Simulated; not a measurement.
DFT, PBE, plane waves, the program's default PAW files: VSO5 (from the phase in space group 85, mp-19277) (O10S2V2), 14 atoms, spin-polarised from a ferromagnetic start (2 μB on V). Basis and mesh were picked for this test and aren't claimed converged.

| Quantity | Value |
|---|---|
| cell | 6.26, 6.26, 3.97 Å; 90, 90, 90° |
| task | single point |
| k mesh | 4×4×6 |
| hamiltonian.xc | pbe |
| kind of files | paw |
| scf.occupations.method | fermi_dirac |
| scf.occupations.width | 0.05 eV |
| output.forces | true |
| magnetization.spin_polarized | true |
| binding of workers (--pin) | off |
| k-point pools (--kpoint-pools) | 1 |
| memory maximum (--max-ram) | 8GiB |
| accuracy | medium (default) |
| basis.precision | auto (default) |
| basis.xc_grid | 2 (default) |
| scf.mixing.algorithm | auto (default) |
| scf.mixing.preconditioner | auto (default) |
| scf.convergence.dr2_threshold | 1e-07 (default) |
| scf.lower_state_search | light (default) |
| k-points after symmetry (for each spin) | 24 |
| bands at the start | 65 |
| electrons | 98 |
| plane waves at Γ | 3049 |
| cutoff (eV) | 420 |
| FFT grid | 45×45×27 |
| symmetry operations | 8 |

One run each.

All on 4 threads. Base settings, kept where nothing else is said: scf.eigensolver.kind = auto (default), scf.eigensolver.mixed_precision = false (default), scf.eigensolver.cushion = auto (default), scf.eigensolver.full_accuracy = false (default), scf.algorithm = auto (default) (scf.eigensolver.max_subspace_factor, scf.eigensolver.real_solve not set). The settings tried:
- scf.eigensolver.kind = davidson
- scf.eigensolver.mixed_precision = true
- scf.eigensolver.kind = davidson, scf.eigensolver.max_subspace_factor = 6
- the base settings
- scf.eigensolver.kind = davidson, scf.eigensolver.cushion = true
- scf.algorithm = density_mixing
- scf.eigensolver.kind = davidson, scf.eigensolver.max_subspace_factor = 2
- scf.eigensolver.real_solve = false
- scf.eigensolver.full_accuracy = true
- scf.algorithm = direct_min
- scf.eigensolver.kind = davidson, scf.eigensolver.mixed_precision = true

Question: Predict which of these converge in the fewest applications of H to a band.

Answer: Fewest applications of H to a band, with those close behind: scf.eigensolver.real_solve = false (80892); the base settings (81054); scf.algorithm = density_mixing (81054). Most among those that reach the base run's result: scf.algorithm = direct_min (322548). All converged.

```tsv
setting	applications of H to a band	SCF iterations (all cycles of the run, searches included)	end
scf.eigensolver.real_solve = false	80892	13	converged
the base settings	81054	13	converged
scf.algorithm = density_mixing	81054	13	converged
scf.eigensolver.kind = davidson	114248	13	converged
scf.eigensolver.kind = davidson, scf.eigensolver.max_subspace_factor = 6	114248	13	converged
scf.eigensolver.kind = davidson, scf.eigensolver.cushion = true	120407	13	converged
scf.eigensolver.kind = davidson, scf.eigensolver.max_subspace_factor = 2	134423	13	converged
scf.eigensolver.kind = davidson, scf.eigensolver.mixed_precision = true	138073	13	converged
scf.eigensolver.mixed_precision = true	138073	13	converged
scf.eigensolver.full_accuracy = true	218574	13	converged
scf.algorithm = direct_min	322548	15	converged
```

An iteration's cost differs between solvers, so these counts don't give the time.

Keys are those of the program.
